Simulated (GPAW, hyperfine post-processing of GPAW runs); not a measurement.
# LiNi3O3F: isotropic lines and sites in a paramagnetic 7Li spectrum

Calculated values: DFT, revPBE+U, plane-wave PAW, GPAW setups, collinear spin, scalar-relativistic (GPAW), contact and point-dipole shifts scaled to 320 K with Θ = 0 K (a pure Curie law); spin-only moments, above the ordering temperature.

```cif
data_structure
_symmetry_space_group_name_H-M 'P 1'
_symmetry_Int_Tables_number 1
_cell_length_a 2.9624
_cell_length_b 2.9624
_cell_length_c 8.5239
_cell_angle_alpha 90.000
_cell_angle_beta 90.000
_cell_angle_gamma 90.000
_cell_volume 74.80
loop_
_atom_site_label
_atom_site_type_symbol
_atom_site_fract_x
_atom_site_fract_y
_atom_site_fract_z
_atom_site_occupancy
Ni1 Ni 0.50000 0.50000 0.24558 1
Ni2 Ni 0.00000 0.00000 0.00000 1
Ni3 Ni 0.50000 0.50000 0.75442 1
F4 F 0.50000 0.50000 0.50000 1
O5 O 0.00000 0.00000 0.25001 1
O6 O 0.50000 0.50000 0.00000 1
O7 O 0.00000 0.00000 0.74999 1
Li8 Li 0.00000 0.00000 0.50000 1
```

7Li MAS at 9.4 T (155.6 MHz), 60 kHz, 320 K; contact and dipolar shift alone, no orbital or quadrupolar part; lines under 1.5 % of the strongest are left out. NMR lines, with heights relative to the strongest:

```
position (ppm)  intensity
        -908.9        2.9
        -523.2         23
        -137.4        100
         248.3         67
         634.0         30
        1019.7         39
        1405.4         11
        1791.2        3.4
```

Q: Find the isotropic shifts among the lines and assign them to the Li sites.

Sidebands are spaced by 386 ppm (the spinning rate over the resonance of 155.6 MHz). An isotropic line need not be the tallest: it is the area-weighted centre of its own family of sidebands, and the one that stays put when the rate is changed. Isotropic shifts: 248 ppm for atom 8 (10 Ni through links of 90° (16) and 180° (2)), reduced anisotropy 1252 ppm.

Wall times in the study that this comes from, which may hold more runs than are used here (GPAW, SCF, LiNi3O3F, 8 atoms, k-mesh 6×6×3), all on 4 MPI ranks of Arm Neoverse V1, shared host:

| level | cutoff | runs | wall time |
| --- | --- | --- | --- |
| revPBE+U, spin-polarised | 500 eV | 5 | 30 to 65 s each |
| revPBE, spin-polarised | 500 eV | 1 | 90 s |
| LDA+U, spin-polarised | 500 eV | 1 | 59 s |
| revPBE+U, spin-polarised | 650 eV | 1 | 71 s |

[Logs are printed without paths, hosts, clocks, repeated set-up lines and the standing remarks that a program may print on its own settings, such as how far it seeks lower states.]

[Hosts, paths, dates, database ids (printed as entryN), source tags and the programs' standing remarks are cut or masked in the printed files.]
